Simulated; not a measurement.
Worked example: self-consistent single point of Ca3Si2O7 (P1, 12 atoms in the cell) in the unnamed code.

Method: PBE (plane waves, PAW; the unnamed code).

```xyz
12
Lattice="-1.8447 1.8447 9.6399 1.8447 -1.8447 9.6399 1.8447 1.8447 -9.6399" Properties=species:S:1:pos:R:3 pbc="T T T"
Ca    -0.0209    -0.0020     9.6354
Ca     0.0207    -0.0264     6.0848
Ca     0.0291    -0.0277    13.1996
Si    -0.0081    -0.0163     1.8926
Si     0.0156    -0.0050    17.3815
O     -0.0170     0.0107     0.0128
O     -0.0163     1.8623     1.8072
O      1.8470     0.0325     1.8590
O      1.8474    -0.0078     7.7954
O      0.0049     1.8297     7.7707
O     -0.0124     0.0244     3.7588
O     -0.0006     0.0151    15.5613
```

Reference input (self-consistent single point, DFT, PBE, plane waves, default PAW files): basis.ecutwfc = 30.9 Ry; kpoints.mp_grid.grid = 4 4 6; hamiltonian.xc = pbe; hamiltonian.pseudopotentials = {kind: paw} (the program's default PAW files); scf.occupations.method = cold; scf.occupations.width = 0.0073 Ry. This run's input differs from it in these lines:

Input for the unnamed code:
```diff
@@ -20,3 +20,3 @@
 basis:
-  ecutwfc: 30.9 Ry
+  ecutwfc: 35.6 Ry
 kpoints:
```

Output (repeated stretches shortened):

```
SCF iter   1: F=—  HF=-10710.667023 eV  |F-HF|=—  |Δ(HF+E_count)|=         —  Δρ=1.94e-3  dr2=3.90e-3  ethr=1.77e-3  ⟨swp⟩=10.9  Hψ=14402  notcnv=0
all-band conjugate gradients solve this SCF's bands
preconditioner: auto → Resta (q_TF=auto, 2.512 Å⁻¹)
SCF iter   2: F=—  HF=-10710.667479 eV  |F-HF|=—  |Δ(HF+E_count)|=   4.56e-4  S|Δr|=    0.00e0  Δρ=1.02e-3  dr2=4.97e-4  ethr=4.87e-6  ⟨swp⟩=2.0  Hψ=4949  notcnv=0
   [... lines left out ...]
SCF iter   5: F=—  HF=-10710.667712 eV  |F-HF|=—  |Δ(HF+E_count)|=   1.11e-4  S|Δr|=    0.00e0  Δρ=3.52e-5  dr2=1.26e-6  ethr=9.23e-9  ⟨swp⟩=2.0  Hψ=4492  notcnv=0
SCF iter   6: F=—  HF=-10710.667713 eV  |F-HF|=—  |Δ(HF+E_count)|=   6.34e-7  S|Δr|=    0.00e0  Δρ=1.50e-5  dr2=2.27e-7  ethr=1.57e-9  ⟨swp⟩=2.0  Hψ=3531  notcnv=0
SCF iter   7: F=-10710.667713 eV  HF=-10710.667713 eV  |F-HF|=8.86e-9  |Δ(HF+E_count)|=   1.91e-7  S|Δr|=    0.00e0  Δρ=5.72e-6  dr2=3.51e-8  ethr=1.25e-10  ⟨swp⟩=10.0  Hψ=12126  notcnv=0
SCF 1 converged in 7 iterations: F = -10710.667713 eV  dr2 = 3.51e-8
Stability not checked (fill_not_monotonic)
Free energy (F): -10710.667713 eV
Internal energy: -10710.667713 eV  (E = F + TS)
E sigma→0 (E₀):  -10710.667713 eV
Fermi energy:    10.652848 eV
--- Forces (eV/Å), atoms counted from 1 ---
  atom   1  Ca     0.07785507    -0.02232372     0.00878212
  atom   2  Ca    -0.02712864     0.06211476     0.00489972
  atom   3  Ca    -0.10120746     0.07214945     0.10925921
  atom   4  Si     0.05360265     0.20428540    -0.33850078
  atom   5  Si    -0.12556343    -0.01218013     0.27745456
   [... lines left out ...]
  atom  12  O      0.03896985    -0.10440867     0.61211489
--- Stress (GPa, compression-positive) ---
      -10.285777      -0.033171       0.059475
       -0.033171     -10.046130      -0.088804
        0.059474      -0.088804     -11.434881
  P = ⅓ Tr σ = -10.5889 GPa (-105.889 kbar)
  The stress holds the Pulay correction. Without it, at fixed plane waves, as pw.x and ABINIT print it: P = -10.6057 GPa
```

The run converged in 7 iterations. Against the reference run the free energy goes down by 3.1 meV/atom, the pressure stays at -10.59 GPa, the largest force hardly changes (1.243 to 1.245 eV/Å) and the gap on the mesh hardly changes (3.313 to 3.314 eV).

The starting cell was generated: these elements placed on a structure prototype, without a prior relaxation; it need not be a known phase or ordering of this composition. Its atoms were displaced at random. Forces in this geometry exceed 1 eV/Å. The unnamed code's pressure includes its estimate of the finite-basis (Pulay) stress.
